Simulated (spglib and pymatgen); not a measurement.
Space group I4/mcm (No. 140); a = b = 7.900 Å, c = 14.088 Å, α = β = γ = 90.00°

```tsv
atom	site	symmetry	x	y	z
Pr	4c	4/m..	0.0000	0.0000	0.0000
Pr	16l	..m	0.3239	0.1761	0.1453
Si	8h	m.2m	0.1148	0.3852	0.0000
Ge	4a	422	0.0000	0.0000	0.2500
```

Q: Which lines does a powder of this crystal give with Ag Kα radiation (λ = 0.560885 Å)?

A: Simulated powder pattern, Ag Kα, λ = 0.560885 Å (kinematic, ideal powder, no thermal factors, no anomalous dispersion; the 30 strongest lines at most, above 1 %, up to 2θ = 30°):

```tsv
2θ (°)	I/Imax (%)	hkl
9.13	5.9	(004)
9.34	12	(202)
9.39	41	(211)
10.80	27	(114)
11.40	100	(213)
11.53	26	(220)
12.25	67	(204)
12.89	52	(310)
13.72	12	(006)
16.99	19	(411)
17.32	5.9	(330)
18.19	32	(413)
18.27	7.9	(420)
18.33	6.8	(008)
18.46	22	(217)
18.74	7.1	(404)
18.87	10	(316)
19.62	31	(334)
22.16	7.8	(336)+(521)
22.47	13	(318)
22.81	15	(514)
23.11	8.1	(523)
23.32	20	(417)
23.89	13	(530)
24.40	5.6	(2 0 10)
24.60	9.1	(600)
26.94	7.1	(2 1 11)
27.19	5.7	(543)
27.56	12	(624)
28.91	6.9	(3 3 10)
```

Structure: Materials Project mp-1188522, relaxed with DFT. Worked out with spglib and pymatgen to 0.01 Å.
